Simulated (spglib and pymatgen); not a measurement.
**CaSmAl₄: a form to analyse**

An unreduced description of a crystal follows.

```cif
data_Al8Ca2Sm2
_chemical_formula_sum 'Al8 Ca2 Sm2'
_space_group_name_H-M_alt 'P 1'
_space_group_IT_number 1
_cell_length_a 9.78605
_cell_length_b 13.83957
_cell_length_c 7.99028
_cell_angle_alpha 125.264
_cell_angle_beta 114.095
_cell_angle_gamma 19.471
loop_
_space_group_symop_operation_xyz
  'x, y, z'
loop_
_atom_site_label
_atom_site_type_symbol
_atom_site_fract_x
_atom_site_fract_y
_atom_site_fract_z
_atom_site_occupancy
Al1 Al 0.39357 0.32753 0.47574 1
Al2 Al 0.39357 0.07753 0.22574 1
Al3 Al 0.89357 0.57753 0.72574 1
Al4 Al 0.89357 0.82753 0.47574 1
Al5 Al 0.39357 0.82753 0.97574 1
Al6 Al 0.39357 0.57753 0.72574 1
Al7 Al 0.89357 0.07753 0.22574 1
Al8 Al 0.89357 0.32753 0.97574 1
Ca1 Ca 0.39357 0.45253 0.97574 1
Ca2 Ca 0.39357 0.95253 0.47574 1
Sm1 Sm 0.39357 0.70253 0.47574 1
Sm2 Sm 0.39357 0.20253 0.97574 1
```

Find the space group, the conventional cell and the occupied Wyckoff positions.

Cubic, point group -43m, Pearson symbol cF24; the primitive cell holds 6 atoms. Sites, in one of the equivalent choices of origin:

Space group F-43m (No. 216); a = b = c = 7.9903 Å, α = β = γ = 90.00°

```tsv
atom	site	symmetry	x	y	z
Ca	4d	-43m	0.7500	0.7500	0.7500
Sm	4a	-43m	0.0000	0.0000	0.0000
Al	16e	.3m	0.3750	0.3750	0.3750
```

Structure: Materials Project mp-1227030, relaxed with DFT. Analysis: spglib and pymatgen, 0.01 Å.
